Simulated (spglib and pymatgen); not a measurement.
ScOF in P2₁/c

Space group P2₁/c (No. 14); a = 5.184 Å, b = 5.156 Å, c = 5.250 Å, α = γ = 90.00°, β = 99.86°

| atom | site | symmetry | x | y | z |
|---|---|---|---|---|---|
| Sc | 4e | 1 | 0.6922 | 0.4725 | 0.2877 |
| O | 4e | 1 | 0.4559 | 0.2463 | 0.4878 |
| F | 4e | 1 | 0.0569 | 0.6747 | 0.3422 |

**Question.** Generate every atomic position in the conventional cell.

**Answer.** 12 atoms, in fractional coordinates:

```
atom       x       y       z
----  ------  ------  ------
Sc    0.3078  0.5275  0.7123
Sc    0.3078  0.9725  0.2123
Sc    0.6922  0.0275  0.7877
Sc    0.6922  0.4725  0.2877
O     0.4559  0.2463  0.4878
O     0.4559  0.2537  0.9878
O     0.5441  0.7463  0.0122
O     0.5441  0.7537  0.5122
F     0.0569  0.6747  0.3422
F     0.0569  0.8253  0.8422
F     0.9431  0.1747  0.1578
F     0.9431  0.3253  0.6578
```

Coordinates from mp-4661 of the Materials Project (computed, not measured). By spglib and pymatgen, symprec 0.01 Å.
